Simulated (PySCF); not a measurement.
Gas-phase reaction: NbF₅ + 5 ClF → NbCl₅ + 5 F₂

Computed with PySCF and rigid-rotor harmonic-oscillator thermochemistry at 1 bar. † marks an energy on the PBE0/def2-TZVP geometry and frequencies; other levels use their own. MP2 and CCSD(T) freeze the core. All species are closed-shell singlets. B3LYP is the form with VWN-RPA correlation. Nb: scalar-relativistic def2 core potential, no spin-orbit coupling. MP2 isn't extrapolated to the basis-set limit. CCSD(T) isn't extrapolated to the basis-set limit. Warning, large T1 diagnostic: NbCl₅, NbF₅ (CCSD(T)/def2-SVP†).

| level | ΔH°(298 K), kJ |
|---|---|
| B3LYP/def2-TZVP† | [?] |
| BLYP/def2-TZVP† | 1285 |
| CCSD(T)/def2-SVP† | 1187 |
| MP2/def2-TZVPP† | 1298 |
| PBE0/def2-QZVP† | [?] |
| PBE0/def2-TZVP | 1283 |
| LDA/def2-TZVP† | [?] |

### Question
Fill in the missing entries.

### Answer

- B3LYP/def2-TZVP†, ΔH°(298 K), kJ: 1324
- PBE0/def2-QZVP†, ΔH°(298 K), kJ: 1325
- LDA/def2-TZVP†, ΔH°(298 K), kJ: 1299
